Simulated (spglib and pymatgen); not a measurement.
## EuBrO: a form to analyse

A powder of EuBrO is tetragonal.

Simulated powder pattern, Fe Kα, λ = 1.93735 Å (kinematic, ideal powder, no thermal factors, no anomalous dispersion; the 18 strongest lines at most, above 1 %, up to 2θ = 90°):

```tsv
2θ (°)	I/Imax (%)
13.25	31
26.68	5.0
31.67	8.8
39.53	100
40.94	45
49.53	9.7
50.34	3.3
54.95	5.4
58.94	3.8
59.28	21
61.04	2.7
63.13	11
68.78	2.3
70.75	15
73.61	35
85.12	7.0
87.59	2.4
88.76	7.2
```

Q: Index the lines and give the lattice centring and cell parameters.

A: Centring P, a = b = 3.917 Å, c = 8.398 Å, α = β = γ = 90.00°. Lines: 13.25° (001), 26.68° (002), 31.67° (101), 39.53° (102), 40.94° (110), 49.53° (112), 50.34° (103), 54.95° (004), 58.94° (113), 59.28° (200), 61.04° (201), 63.13° (104), 68.78° (211), 70.75° (114), 73.61° (212), 85.12° (204), 87.59° (006), 88.76° (220). The structure behind the pattern has space group P4/nmm, origin choice 1 (No. 129); the lines alone need not fix it.

Coordinates from mp-504727 of the Materials Project (computed, not measured). Analysis: spglib and pymatgen, 0.01 Å.
